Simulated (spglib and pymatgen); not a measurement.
**Co2P in P-62m**

Space group P-62m (No. 189); a = b = 5.7046 Å, c = 3.3630 Å, α = β = 90.00°, γ = 120.00°

| atom | site | symmetry | x | y | z |
|---|---|---|---|---|---|
| Co | 3g | m2m | 0.3959 | 0.3959 | 0.5000 |
| Co | 3f | m2m | 0.0000 | 0.2581 | 0.0000 |
| P | 1b | -62m | 0.0000 | 0.0000 | 0.5000 |
| P | 2c | -6.. | 0.3333 | 0.6667 | 0.0000 |

Q: Decompose the zone-centre vibrations into irreducible representations and say which are IR or Raman active.

A: Point group -6m2, 9 atoms in the primitive cell, 27 modes. Γ = 2A1' + 2A2' + 7E' + A1'' + 4A2'' + 2E''. Acoustic: E' + A2''. IR active: 6E' + 3A2''. Raman active: 2A1' + 6E' + 2E''. Silent: 2A2' + A1''. (Labels as in phonopy's character tables, standard setting.)

Coordinates from mp-13446 of the Materials Project (computed, not measured). Worked out with spglib and pymatgen to 0.01 Å.
